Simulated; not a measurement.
**The stack of 2H-MoSSe under 2H-WSe2, upper layer turned by 180° between two gates**

How does the stack of 2H-MoSSe under 2H-WSe2, upper layer turned by 180° take up charge from its gate?

Method: plane-wave DFT, PBE-D3(BJ), built-in PAW.

This is a report of a sequence of runs, with most program output left out.

## (1) Set-up

The cell holds 6 atoms: 3 Se, 1 Mo, 1 S and 1 W. Its edges and angles: a = 3.285 Å, b = 3.285 Å, c = 51.383 Å, α = 90.0°, β = 90.0°, γ = 120.0°. Regions: layer 1: 2H-MoSSe, 3 atoms (1 Se, 1 Mo and 1 S); layer 2: 2H-WSe2, 3 atoms (2 Se and 1 W). Vacuum lies along c.

## (2) Relaxation

The starting cell is a guess, so the in-plane lattice and the atoms are relaxed first, with the slab cut off from its images along the normal.

input.yaml reads:

```yaml
crystal:
  lattice:
    - [3.285, 0.0, 0.0]
    - [-1.6425, 2.8448934514, 0.0]
    - [0.0, 0.0, 51.3834193132]
  atoms:
    - { symbol: Se, position: [0.3333333333, 0.6666666667, 0.4009075355] }
    - { symbol: Mo, position: [0.0, 0.0, 0.4361022635] }
    - { symbol: S, position: [0.3333333333, 0.6666666667, 0.4669418988] }
    - { symbol: Se, position: [0.0, 0.0, 0.5262995678] }
    - { symbol: W, position: [0.3333333333, 0.6666666667, 0.5626960162] }
    - { symbol: Se, position: [0.0, 0.0, 0.5990924645] }
  periodic: [true, true, false]
kpoints:
  mp_grid: { grid: [12, 12, 1] }
hamiltonian:
  xc: pbe
  dispersion: d3bj
scf:
  occupations: { method: fermi_dirac, width: 0.05 }
  convergence: { dr2_threshold: 1.0e-09 }
relax:
  f_tol: 0.004
  max_steps: 90
  cell: {}
output:
  write_potential: true
  write_density: true
  volumetric_format: npy
```

Run with:

```console
> dft run input.yaml --threads 4 --pin off --max-ram 12288MiB --backend cpu --events-out ev --progress --plain --runs-dir out
```

Wall time 2.1 min (4 threads of Arm Neoverse V1, shared host); peak memory 1.1 GiB; 8.2 min of CPU time.

The steps of the relaxation:

```csv
step,energy less that of the first step (eV),largest force component (eV/Å),volume (Å³)
1,0.0000,2.5157,480.20
2,-0.6588,0.5425,473.90
3,-0.6951,0.1167,467.42
4,-0.6964,0.0512,470.65
5,-0.6968,0.0042,469.69
6,-0.6968,0.0059,469.61
7,-0.6968,0.0002,469.70
8*,-0.6964,0.0003,469.70
```

Relaxation steps marked * repeat the geometry before them on a plane-wave basis chosen anew for their cell, so energy and pressure can jump there.

Forces are held to the 6 operations that the run works with; a distortion that breaks them can't arise in this run.

```csv
cell as run,before,after,change
a (Å),3.285,3.249,-1.1 %
b (Å),3.285,3.249,-1.1 %
```

The atoms that moved most (Å, along periodic axes as changes of fractional coordinates times the final cell, across vacuum about the mean position):

```csv
atom,dx,dy,dz,length
Se6,0.000,0.000,-0.343,0.343
Se1,0.000,0.000,0.266,0.266
W5,0.000,0.000,-0.171,0.171
Mo2,0.000,0.000,0.155,0.155
S3,0.000,0.000,0.091,0.091
```

The relaxed structure:

```cif
data_structure
_symmetry_space_group_name_H-M 'P 1'
_symmetry_Int_Tables_number 1
_cell_length_a 3.2489
_cell_length_b 3.2489
_cell_length_c 51.3834
_cell_angle_alpha 90.000
_cell_angle_beta 90.000
_cell_angle_gamma 120.000
_cell_volume 469.70
loop_
_atom_site_label
_atom_site_type_symbol
_atom_site_fract_x
_atom_site_fract_y
_atom_site_fract_z
_atom_site_occupancy
Se1 Se 0.33333 0.66667 0.40609 1
Mo2 Mo 0.00000 0.00000 0.43911 1
S3 S 0.33333 0.66667 0.46872 1
Se4 Se 0.00000 0.00000 0.52634 1
W5 W 0.33333 0.66667 0.55937 1
Se6 Se 0.00000 0.00000 0.59241 1
```

The lattice constant a goes from 3.285 to 3.249 Å.

## (3) Gated layer, added electrons 0

The slab is cut off from its images along the normal. A charged sheet stands for each gate, the layer takes the opposite charge, and a barrier ahead of the sheet keeps electrons from leaking to it. The uncharged case sets the zero; a dense mesh is needed because few carriers fill a small part of the zone.

The cell differs from the one that the last finished run ended in (c 51.383 → 49.774 Å).

input.yaml reads:

```yaml
crystal:
  lattice:
    - [3.2488688474, 0.0, 0.0]
    - [-1.6244344237, 2.8136029554, 0.0]
    - [0.0, 0.0, 49.7737429211]
  atoms:
    - { symbol: Se, position: [0.3333333333, 0.6666666667, 0.403827376] }
    - { symbol: Mo, position: [0.0, 0.0, 0.4379203901] }
    - { symbol: S, position: [0.3333333333, 0.6666666667, 0.4684808562] }
    - { symbol: Se, position: [0.0, 0.0, 0.5279666276] }
    - { symbol: W, position: [0.3333333333, 0.6666666667, 0.5620618165] }
    - { symbol: Se, position: [0.0, 0.0, 0.596172624] }
  periodic: [true, true, false]
  symmetry: { detect: true }
kpoints:
  mp_grid: { grid: [54, 54, 1] }
  band_path:
    path: [[0, 0, 0], [0.5, 0, 0], [0.33333333, 0.33333333, 0], [0, 0, 0]]
    npoints: 16
hamiltonian:
  xc: pbe
  dispersion: d3bj
scf:
  occupations: { method: fermi_dirac, width: 0.02585 }
  convergence: { dr2_threshold: 1.0e-10 }
output:
  forces: true
  eigenvalues: true
  dos: { projected: true, e_range: [-3, 3], de: 0.01 }
  write_potential: true
  write_density: true
  volumetric_format: npy
  elf: true
external_charges:
  - { charge: 0, barrier: 10, axis: 3, height: 34.174, sigma: 0.25 }
  - { charge: 0, barrier: 10, axis: 3, height: 15.6, sigma: 0.25 }
```

Run time: 5.9 min. Hardware: 4 threads; peak memory 3.8 GiB.

This step gave:

| Property | Result |
| --- | --- |
| gap along the path | 0.7030 eV |
| smallest direct gap along the path | 0.7030 eV |
| gap, the smaller of path and mesh | 0.7030 eV |
| potential beyond the upper barrier and gate, less the barrier, from the Fermi level | 4.669 eV |

Running mean over a fixed 2.6 Å (it still follows the layers) of the planar mean; beyond a gate it holds the 10 eV model barrier. Table of electron's electrostatic potential energy less the Fermi level by z:

```csv
z (Å),electron's electrostatic potential energy less the Fermi level (eV)
4,14.1
6,14.1
8,14.1
10,14.1
12,14.1
14,14.0
16,7.55
18,3.38
20,-4.36
22,-11.4
24,-2.18
26,-2.89
28,-10.1
30,-2.60
32,4.33
34,9.01
36,14.7
38,14.7
40,14.7
42,14.7
44,14.7
46,14.7
```

The density of states has structure finer than the step of the table below, so its rows give means over 0.2 eV, whole bins alone (the curve runs from -3 to 2.34 eV). Peaks (eV: height): -2.59: 8.59, -1.80: 8.49, 0.86: 13.1, 1.09: 9.68, 1.89: 8.61, 2.14: 11.3, 2.22: 8.11.

Table of density of states by energy, zero at the Fermi level of the run, which the smearing sets inside the gap; means over each step:

energy (eV), density of states (states/eV a cell) and a bar:
```
     -2.8        5.5 ########################
     -2.6        7.0 ##############################
     -2.4        5.6 ########################
     -2.2        5.4 #######################
     -2.0        4.2 ##################
     -1.8        5.9 ##########################
     -1.6        5.0 #####################
     -1.4        3.0 #############
     -1.2        3.7 ################
     -1.0        3.0 #############
     -0.8        1.9 ########
     -0.6        1.1 #####
     -0.4        0.6 ##
     -0.2        0.0 
      0.0        0.0 
      0.2        0.0 
      0.4        0.3 #
      0.6        2.8 ############
      0.8        5.5 ########################
      1.0        2.7 ############
      1.2        5.8 #########################
      1.4        4.7 ####################
      1.6        5.1 ######################
      1.8        4.8 #####################
      2.0        5.2 ######################
      2.2        6.2 ###########################
```

Projected DOS per atom over height of the atomic layer and energy from the Fermi level. Layers: Se Mo S Se W Se from below.

Values in states/eV, 22 rows by 6 columns, each cell a mean:
```
0.36 0.70 0.36 0.62 2.84 0.67
0.62 1.24 0.54 0.31 1.88 0.55
0.39 1.20 0.67 0.26 1.46 0.52
0.59 1.81 0.83 0.21 0.82 0.18
0.74 3.06 0.71 0.21 0.52 0.17
0.65 2.00 0.36 0.02 0.04 0.01
1.00 3.48 0.49 0.03 0.09 0.02
0.33 1.04 0.16 0.02 0.05 0.01
0.01 0.07 0.00 0.00 0.00 0.00
0.00 0.00 0.00 0.00 0.00 0.00
0.00 0.00 0.00 0.00 0.00 0.00
0.00 0.05 0.06 0.11 0.44 0.05
0.01 0.05 0.06 0.22 0.87 0.16
0.01 0.04 0.04 0.54 1.46 0.48
0.03 0.33 0.13 0.64 1.79 0.77
0.17 1.09 0.28 0.40 0.78 0.47
0.41 2.04 0.67 0.77 0.83 0.72
0.29 1.37 0.54 0.72 0.79 0.80
0.84 0.64 0.46 0.98 1.16 1.01
1.14 0.68 0.63 1.08 1.01 1.04
1.24 0.99 0.79 1.28 0.98 1.29
1.60 1.35 1.08 0.49 0.63 0.48
```
Columns: height of the atomic layer (Å) from 20.1 to 29.7 (not evenly spaced); rows upwards: energy from the Fermi level (eV) from -2.98 to 2.32.

Electronic bands along the path, in eV, zero at the Fermi level of the run, which the smearing sets inside the gap:

```csv
point,band 38,band 39,band 40,band 41,band 42,band 43,band 44,band 45
Γ,-1.42,-1.42,-1.25,-0.36,1.58,1.58,1.94,1.94
halfway,-2.12,-1.81,-1.77,-1.38,0.76,1.12,1.43,1.89
M,-2.00,-1.85,-1.41,-1.12,0.87,1.29,2.28,2.45
halfway,-3.01,-2.61,-1.48,-0.72,0.75,1.56,1.98,2.07
K,-3.20,-2.80,-1.23,-0.36,0.34,1.48,1.52,2.09
halfway,-2.31,-1.81,-1.70,-1.14,0.52,1.08,1.14,1.66
Γ,-1.42,-1.42,-1.25,-0.36,1.58,1.58,1.94,1.94
```

Valence density in the ca plane at fractional y = 0.667, with atoms of Se and S and W within 0.2 Å of it. It is the smooth field of the valence electrons, not physical close to the nuclei.

Values in e/Å³, 5 rows by 16 columns, each cell a mean:
```
 0  0  0  0  0  0  0  0  0  1  0  0  0  1  0  0
 0  0  0  0  0  0  0  0  0  0  0  0  0  0  0  1
 0  0  0  0  0  0  1  8  1  0  1  1  0  0  2  4
 0  0  0  0  0  0  1 15  1  0  1  1  0  0  2  4
 0  0  0  0  0  0  0  1  0  0  1  0  0  0  1  1
```
Columns run along c (16.0 Å, from fractional 0.26 to 0.58 of the cell), rows up along a (3.2 Å). Atoms in or near the plane, at fractional coordinates: Se at (0.40, 0.33), S at (0.47, 0.33), W at (0.56, 0.33).

Electrostatic potential energy in the ca plane at fractional y = 0.667, with atoms of Se and S and W within 0.2 Å of it. With pseudopotentials it is smooth inside the atoms' cores, unlike the true potential.

Values in eV, 5 rows by 16 columns, each cell a mean:
```
 10  10   8   0   0   0  -2  -4 -13 -17  -4  -1  -3 -14  -7  -5
 10  10   8   0   0  -1  -4 -11 -10 -12  -9  -3  -2  -9  -9 -15
 10  10   8   0   0  -1 -13 -20 -12  -9 -37 -14  -1  -3 -27 -45
 10  10   8   0   0  -1 -15 -16 -13 -11 -39 -18  -1  -3 -31 -48
 10  10   8   0   0  -1  -7 -18 -10 -10 -19  -6  -1  -6 -15 -28
```
Columns run along c (16.0 Å, from fractional 0.26 to 0.58 of the cell; values clipped at the 3rd and 97th percentile), rows up along a (3.2 Å). Atoms in or near the plane, at fractional coordinates: Se at (0.40, 0.33), S at (0.47, 0.33), W at (0.56, 0.33).

ELF in the ca plane at fractional y = 0.667, with atoms of Se and S and W within 0.2 Å of it. It is the smooth field of the valence electrons, not physical close to the nuclei.

Ten even steps from '0' (0.00) to '9' (0.92), each cell a mean:
```
00000000000001233312321233100267776533346777
00000000000001223212321222100367776533356777
00000000001246677642223677630146676322235676
00000000013689877763137888983012443356633443
00000000125899843664247624996000122563662221
00000000136899832664247514996100122562562221
00000000014789876763237878983012343367643443
00000000001357777742224788741135665323335666
```
Columns run along c (16.0 Å, from fractional 0.29 to 0.61 of the cell), rows up along a (3.2 Å). Atoms in or near the plane, at fractional coordinates: Se at (0.40, 0.33), S at (0.47, 0.33), W at (0.56, 0.33).

The gap, the smaller of path and mesh, is 0.703 eV.

## (4) Gated layer, added electrons 0.5×10¹³ per cm²

input.yaml, the sections that differ from step 3:

```yaml
total_charge: -0.00457
kpoints:
  mp_grid: { grid: [54, 54, 1] }
output:
  forces: true
  eigenvalues: true
  write_potential: true
  write_density: true
  volumetric_format: npy
external_charges:
  - { charge: 0, barrier: 10, axis: 3, height: 34.174, sigma: 0.25 }
  - { charge: 0.002285, axis: 3, height: 35.674, sigma: 0.5 }
  - { charge: 0, barrier: 10, axis: 3, height: 15.6, sigma: 0.25 }
  - { charge: 0.002285, axis: 3, height: 14.1, sigma: 0.5 }
# crystal, hamiltonian, scf: as in step 3
```

It took 6.2 min on 4 threads; peak memory 3.7 GiB.

This step gave:

* energy at zero smearing: -32656.4512 eV
* potential beyond the upper barrier and gate, less the barrier, from the Fermi level: 4.082 eV

Against the uncharged case this takes +0.57 V.

## (5) Gated layer, added electrons -0.5×10¹³ per cm²

Changes to input.yaml since step 4:

```diff
@@ -14,3 +14,3 @@
   symmetry: { detect: true }
-total_charge: -0.00457
+total_charge: 0.00457
 kpoints:
@@ -31,4 +31,4 @@
   - { charge: 0, barrier: 10, axis: 3, height: 34.174, sigma: 0.25 }
-  - { charge: 0.002285, axis: 3, height: 35.674, sigma: 0.5 }
+  - { charge: -0.002285, axis: 3, height: 35.674, sigma: 0.5 }
   - { charge: 0, barrier: 10, axis: 3, height: 15.6, sigma: 0.25 }
-  - { charge: 0.002285, axis: 3, height: 14.1, sigma: 0.5 }
+  - { charge: -0.002285, axis: 3, height: 14.1, sigma: 0.5 }
```

Elapsed: 6.4 min, on 4 threads; peak memory 3.8 GiB; 25 min of CPU time.

Against the uncharged case this takes -0.55 V.

## (6) Gated layer, added electrons 2×10¹³ per cm²

Changes to input.yaml since step 5:

```diff
@@ -14,3 +14,3 @@
   symmetry: { detect: true }
-total_charge: 0.00457
+total_charge: -0.018282
 kpoints:
@@ -31,4 +31,4 @@
   - { charge: 0, barrier: 10, axis: 3, height: 34.174, sigma: 0.25 }
-  - { charge: -0.002285, axis: 3, height: 35.674, sigma: 0.5 }
+  - { charge: 0.009141, axis: 3, height: 35.674, sigma: 0.5 }
   - { charge: 0, barrier: 10, axis: 3, height: 15.6, sigma: 0.25 }
-  - { charge: -0.002285, axis: 3, height: 14.1, sigma: 0.5 }
+  - { charge: 0.009141, axis: 3, height: 14.1, sigma: 0.5 }
```

Elapsed: 6.1 min, on 4 threads; peak memory 3.7 GiB.

Against the uncharged case this takes +1.34 V.

## (7) Gated layer, added electrons -2×10¹³ per cm²

Changes to input.yaml since step 6:

```diff
@@ -14,3 +14,3 @@
   symmetry: { detect: true }
-total_charge: -0.018282
+total_charge: 0.018282
 kpoints:
@@ -31,4 +31,4 @@
   - { charge: 0, barrier: 10, axis: 3, height: 34.174, sigma: 0.25 }
-  - { charge: 0.009141, axis: 3, height: 35.674, sigma: 0.5 }
+  - { charge: -0.009141, axis: 3, height: 35.674, sigma: 0.5 }
   - { charge: 0, barrier: 10, axis: 3, height: 15.6, sigma: 0.25 }
-  - { charge: 0.009141, axis: 3, height: 14.1, sigma: 0.5 }
+  - { charge: -0.009141, axis: 3, height: 14.1, sigma: 0.5 }
```

Run time: 6.6 min. Hardware: 4 threads; peak memory 3.8 GiB; 26 min of CPU time.

Against the uncharged case this takes -1.28 V.

## (8) Gated layer, added electrons 6×10¹³ per cm²

input.yaml, the sections that differ from step 7:

```yaml
total_charge: -0.054846
kpoints:
  mp_grid: { grid: [54, 54, 1] }
  band_path:
    path: [[0, 0, 0], [0.5, 0, 0], [0.33333333, 0.33333333, 0], [0, 0, 0]]
    npoints: 16
output:
  forces: true
  eigenvalues: true
  dos: { projected: true, e_range: [-3, 3], de: 0.01 }
  write_potential: true
  write_density: true
  volumetric_format: npy
  elf: true
external_charges:
  - { charge: 0, barrier: 10, axis: 3, height: 34.174, sigma: 0.25 }
  - { charge: 0.027423, axis: 3, height: 35.674, sigma: 0.5 }
  - { charge: 0, barrier: 10, axis: 3, height: 15.6, sigma: 0.25 }
  - { charge: 0.027423, axis: 3, height: 14.1, sigma: 0.5 }
# crystal, hamiltonian, scf: as in step 7
```

Elapsed: 5.8 min, on 4 threads; peak memory 3.7 GiB.

Against the uncharged case this takes +3.22 V.

## (9) Gated layer, added electrons -6×10¹³ per cm²

Changes to input.yaml since step 8:

```diff
@@ -14,3 +14,3 @@
   symmetry: { detect: true }
-total_charge: -0.054846
+total_charge: 0.054846
 kpoints:
@@ -36,4 +36,4 @@
   - { charge: 0, barrier: 10, axis: 3, height: 34.174, sigma: 0.25 }
-  - { charge: 0.027423, axis: 3, height: 35.674, sigma: 0.5 }
+  - { charge: -0.027423, axis: 3, height: 35.674, sigma: 0.5 }
   - { charge: 0, barrier: 10, axis: 3, height: 15.6, sigma: 0.25 }
-  - { charge: 0.027423, axis: 3, height: 14.1, sigma: 0.5 }
+  - { charge: -0.027423, axis: 3, height: 14.1, sigma: 0.5 }
```

Wall time 7.4 min (4 threads); peak memory 3.8 GiB; 30 min of CPU time.

Against the uncharged case this takes -3.15 V.

## (10) The series together

This step: plane-wave DFT, PBE-D3(BJ), built-in PAW; charging by gates.

The potential behind each gate is read from every run and counted from the uncharged case.

Voltage on the gate against the layer's Fermi level, from the uncharged case, mean of the two gates. Gate voltage against added electrons:

```csv
added electrons (10¹³ per cm²),gate voltage (V)
-6.00,-3.15
-2.00,-1.28
-0.50,-0.553
0.00,0
0.50,0.569
2.00,1.34
6.00,3.22
```

Charge step over voltage step between neighbouring densities. Table of total capacitance by added electrons:

```csv
added electrons (10¹³ per cm²),total capacitance (µF/cm²)
-4.00,3.42
-1.25,3.32
-0.25,1.45
0.25,1.41
1.25,3.12
4.00,3.40
```

By hand: 10¹³ electrons per cm² are 0.001 e/Å², which by Gauss's law end a field of 0.181 V/Å. At 6×10¹³ holes per cm², shared by two gates, the field towards a gate is 0.543 V/Å, which over the 6 Å from the outer atoms would drop 3.26 V; the run needs 3.15 V.

## (11) A changed input

This step: plane-wave DFT, PBE-D3(BJ), built-in PAW.

A run with a changed input: it repeats the earlier run at 0.5 × 10¹³ added electrons per cm² with scf.mixing.algorithm to anderson, scf.mixing.beta to 0.05, scf.mixing.ndim to 2, scf.occupations.method from fermi_dirac to cold and scf.occupations.width from 0.02585 to 0.2.

input.yaml, the sections that differ from step 9:

```yaml
total_charge: -0.00457
kpoints:
  mp_grid: { grid: [54, 54, 1] }
scf:
  occupations: { method: cold, width: 0.2 }
  convergence: { dr2_threshold: 1.0e-10 }
  mixing: { algorithm: anderson, beta: 0.05, ndim: 2 }
output:
  forces: true
  eigenvalues: true
  write_potential: true
  write_density: true
  volumetric_format: npy
external_charges:
  - { charge: 0, barrier: 10, axis: 3, height: 34.174, sigma: 0.25 }
  - { charge: 0.002285, axis: 3, height: 35.674, sigma: 0.5 }
  - { charge: 0, barrier: 10, axis: 3, height: 15.6, sigma: 0.25 }
  - { charge: 0.002285, axis: 3, height: 14.1, sigma: 0.5 }
# crystal, hamiltonian: as in step 9
```

Elapsed: 11 min, on 4 threads; peak memory 3.7 GiB.

```csv
quantity,this run,earlier run,difference
"potential beyond the upper barrier and gate, less the barrier, from the Fermi level (eV)",4.168,4.082,0.086
```

It moves by +0.0862 eV.

The change shows in the results, which are not taken further.

## (12) Varying the input

An input spoilt on purpose, to show how the run answers: it repeats the earlier run at 0.5 × 10¹³ added electrons per cm² with scf.occupations from method: fermi_dirac, width: 0.02585 to method: fixed, and scf.max_iter set to 80.

Changes to input.yaml since step 11:

```diff
@@ -21,5 +21,5 @@
 scf:
-  occupations: { method: cold, width: 0.2 }
+  occupations: { method: fixed }
   convergence: { dr2_threshold: 1.0e-10 }
-  mixing: { algorithm: anderson, beta: 0.05, ndim: 2 }
+  max_iter: 80
 output:
```

Run time: 0.06 s. Hardware: 4 threads; peak memory 0.092 GiB.

The run ended with an error.

The program's message: “Error: inconsistent input (total_charge, scf.occupations.method): -0.00457 gives a fractional electron count (82.005) which fixed/explicit occupations and the σ = 0 step fill (a smearing width below t …”

The fault put into the input: fixed occupations, which need whole filled bands.

## (13) What came out

```json
{
 "gap with uncharged gates": "0.703 eV",
 "gate voltage at 6×10¹³ holes per cm²": "-3.15 V",
 "gate voltage at 6×10¹³ electrons per cm²": "+3.22 V",
 "total capacitance near 4×10¹³ holes per cm²": "3.42 µF/cm²"
}
```

**Reading.** Putting 6×10¹³ holes per cm² on the layer takes -3.15 V on the gates; how far the Fermi level moves against the bands is taken for single layers without spin and with an even electron count alone. Between the first holes and the first electrons the voltage runs over 1.12 V: the drop across the plates for that charge, plus the way of the Fermi level through the region of the 0.70 eV gap. The zero of the voltage lies where the smearing puts the uncharged Fermi level. Plates 6 Å apart on both sides would give 2.95 µF/cm² in vacuum; the computed total runs from 1.4 to 3.42 µF/cm². A value over that of the plates means that the screening charge has its centre outside the outer atoms; a low density of states works the other way. Few carriers sample few k-points, so the slopes at the lowest densities depend on the mesh and on the temperature. The gates are charged sheets behind model barriers, not atoms. Spin-orbit coupling is left out, which matters for the bands of elements this heavy.

[Logs are printed without paths, hosts, clocks, repeated set-up lines and the standing remarks that a program may print on its own settings, such as how far it seeks lower states.]

[Hosts, paths, dates, database ids (printed as entryN), source tags and the programs' standing remarks are cut or masked in the printed files.]

[Maps of the electrostatic potential energy from the program leave out the sawtooth potential of an applied field or a dipole correction, so their vacuum need not be flat; planar profiles and work functions include it.]

[The density of states shown here was stored with 400 of the rows of the run's finer table, so its peaks can read low, often by over a quarter, or be missed, and its means over a window can be off by a tenth or more.]
